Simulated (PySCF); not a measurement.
Gas-phase reaction: 4 BF2OH + O + BH2F ⇌ 3 BF3.H2O + 2 BO

Energies from PySCF (xtb for GFN2), thermal terms from the rigid-rotor harmonic-oscillator model, ideal gas at 1 bar. † marks an energy on the PBE0/def2-TZVP geometry and frequencies; other levels use their own. 6-31G* has spherical d functions here. Open shells (unrestricted): O (multiplicity 3, electronic degeneracy 9), BO (multiplicity 2); the rest are closed-shell singlets. GFN2 has no spin-polarisation term. Spin-orbit splitting is ignored; it lowers the true energy and changes the entropy of O. B3LYP is the form with VWN-RPA correlation. Adducts (BF3.H2O) have no counterpoise correction, and HF, PBE, BLYP, B3LYP and PBE0 lack dispersion. BF2OH, BH2F, BF3.H2O: computed as isolated molecules; such fragments, hydroxides, amides, oligomers or adducts are transient or little studied in the gas. The harmonic model lacks anharmonicity and excited electronic states, which grow with temperature; levels with a mode under 35 cm⁻¹ are left out. Internal rotation in BF2OH, BF3.H2O is treated as a harmonic vibration of one conformer, which makes the entropy rough.

ΔH° and ΔS° at 298 K: B3LYP/6-31G* 296 kJ, -111 J/K; B3LYP/def2-TZVP† 288 kJ, -105 J/K; GFN2-xTB -111 kJ, -108 J/K; HF/def2-TZVP† 471 kJ, -105 J/K; M06-2X/def2-TZVP† 247 kJ, -105 J/K.

Task: With the heat capacities included, give log10 K (1 bar) at 500, 800, 1800, 2000, 2500 K from B3LYP/6-31G*, B3LYP/def2-TZVP†, GFN2-xTB, HF/def2-TZVP†, M06-2X/def2-TZVP†.

Result: 
| T (K) | B3LYP/6-31G* | B3LYP/def2-TZVP† | GFN2-xTB | HF/def2-TZVP† | M06-2X/def2-TZVP† |
|---|---|---|---|---|---|
| 500 | -36.5 | -35.4 | 6.1 | -54.5 | -31.1 |
| 800 | -24.5 | -23.8 | 2.1 | -35.7 | -21.1 |
| 1800 | -13.1 | -12.7 | -1.4 | -18.0 | -11.5 |
| 2000 | -12.2 | -11.8 | -1.7 | -16.6 | -10.7 |
| 2500 | -10.5 | -10.1 | -2.1 | -13.9 | -9.3 |
